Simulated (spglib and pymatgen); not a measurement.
Simulated powder pattern, Cu Kα, λ = 1.54184 Å (kinematic, ideal powder, no thermal factors, no anomalous dispersion; the 14 strongest lines at most, above 1 %, up to 2θ = 90°):

| 2θ (°) | I/Imax (%) |
|---|---|
| 25.26 | 77 |
| 29.25 | 37 |
| 31.95 | 15 |
| 36.03 | 20 |
| 38.30 | 26 |
| 41.85 | 100 |
| 43.86 | 13 |
| 44.52 | 13 |
| 49.51 | 63 |
| 60.67 | 15 |
| 66.78 | 25 |
| 68.76 | 12 |
| 76.42 | 18 |
| 82.00 | 19 |

Q: Pick the candidate that matches the pattern.
A) Ti(AlBr4)2, C2/c (No. 15), a = 19.0628 Å, b = 8.6884 Å, c = 12.5780 Å, α = γ = 90.00°, β = 128.48°
B) Ti(AlCl4)2, P2₁/c (No. 14), a = 6.0543 Å, b = 7.8373 Å, c = 14.2239 Å, α = γ = 90.00°, β = 93.54°
C) Ti6Al16Pd7, Fm-3m (No. 225), a = b = c = 12.2116 Å, α = β = γ = 90.00°

A: C, Ti6Al16Pd7, Fm-3m (No. 225), a = b = c = 12.2116 Å, α = β = γ = 90.00°

Other candidates: Ti(AlBr4)2, DFT-relaxed, Materials Project mp-541826; Ti(AlCl4)2, DFT-relaxed, Materials Project mp-570951.

The structure is the DFT-relaxed one (GGA, GGA+U or r2SCAN) of Materials Project entry mp-1194178. Analysis: spglib and pymatgen, 0.01 Å.
